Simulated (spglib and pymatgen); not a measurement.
**Sr(GeRh)₂ structure problem**

```
Sr(GeRh)2
1.0
   -2.09918     2.09918     5.42021
    2.09918    -2.09918     5.42021
    2.09918     2.09918    -5.42021
Sr Ge Rh
1 2 2
Direct
  0.00000   0.00000   0.00000
  0.63367   0.63367   0.00000
  0.36633   0.36633   0.00000
  0.25000   0.75000   0.50000
  0.75000   0.25000   0.50000
```

**Question.** Compute the reciprocal basis b1, b2, b3 (a_i·b_j = 2π δ_ij).

**Answer.** rows in 1/Å:
```
0.0000  1.4966  0.5796
1.4966  0.0000  0.5796
1.4966  1.4966  0.0000
```

Zone volume 2.596 Å⁻³.

**Question.** How many irreducible k-points remain of a Γ-centred 16×16×16 mesh, with time reversal?

**Answer.** 349 of 4096.

**Question.** Which high-symmetry points and path would a band plot use?

**Answer.** This is not unique; one that fits is the path of Hinuma et al. (seekpath, lattice type tI2): Γ–X, X–P, P–N, N–Γ, Γ–M, M–S, S_0–Γ, X–R, G–M.

```tsv
point	k1	k2	k3
Γ	0.0000	0.0000	0.0000
X	0.0000	0.0000	0.5000
P	0.2500	0.2500	0.2500
N	0.0000	0.5000	0.0000
M	0.5000	0.5000	-0.5000
S	0.2875	0.7125	-0.2875
S_0	-0.2875	0.2875	0.2875
R	-0.0750	0.0750	0.5000
G	0.5000	0.5000	-0.0750
```

Coordinates from mp-10697 of the Materials Project (computed, not measured). By spglib and pymatgen, symprec 0.01 Å.
